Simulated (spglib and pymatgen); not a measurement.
Space group Pnma (No. 62); a = 9.5309 Å, b = 7.4688 Å, c = 15.2971 Å, α = β = γ = 90.00°

```
atom  site  symmetry       x       y       z
----  ----  --------  ------  ------  ------
Cs      4c       .m.  0.1660  0.2500  0.4164
Cs      4c       .m.  0.0267  0.7500  0.2109
Ho      4c       .m.  0.1796  0.2500  0.0657
Cl      4c       .m.  0.0187  0.2500  0.2010
Cl      8d         1  0.1641  0.0046  0.6190
Cl      4c       .m.  0.2087  0.7500  0.4089
Cl      4a        -1  0.0000  0.0000  0.0000
```

List all atoms of the conventional cell.

32 atoms, in fractional coordinates:

```csv
atom,x,y,z
Cs,0.1660,0.2500,0.4164
Cs,0.3340,0.7500,0.9164
Cs,0.6660,0.2500,0.0836
Cs,0.8340,0.7500,0.5836
Cs,0.0267,0.7500,0.2109
Cs,0.4733,0.2500,0.7109
Cs,0.5267,0.7500,0.2891
Cs,0.9733,0.2500,0.7891
Ho,0.1796,0.2500,0.0657
Ho,0.3204,0.7500,0.5657
Ho,0.6796,0.2500,0.4343
Ho,0.8204,0.7500,0.9343
Cl,0.0187,0.2500,0.2010
Cl,0.4813,0.7500,0.7010
Cl,0.5187,0.2500,0.2990
Cl,0.9813,0.7500,0.7990
Cl,0.1641,0.0046,0.6190
Cl,0.1641,0.4954,0.6190
Cl,0.3359,0.5046,0.1190
Cl,0.3359,0.9954,0.1190
Cl,0.6641,0.0046,0.8810
Cl,0.6641,0.4954,0.8810
Cl,0.8359,0.5046,0.3810
Cl,0.8359,0.9954,0.3810
Cl,0.2087,0.7500,0.4089
Cl,0.2913,0.2500,0.9089
Cl,0.7087,0.7500,0.0911
Cl,0.7913,0.2500,0.5911
Cl,0.0000,0.0000,0.0000
Cl,0.0000,0.5000,0.0000
Cl,0.5000,0.0000,0.5000
Cl,0.5000,0.5000,0.5000
```

Coordinates from mp-1213722 of the Materials Project (computed, not measured). Worked out with spglib and pymatgen to 0.01 Å.
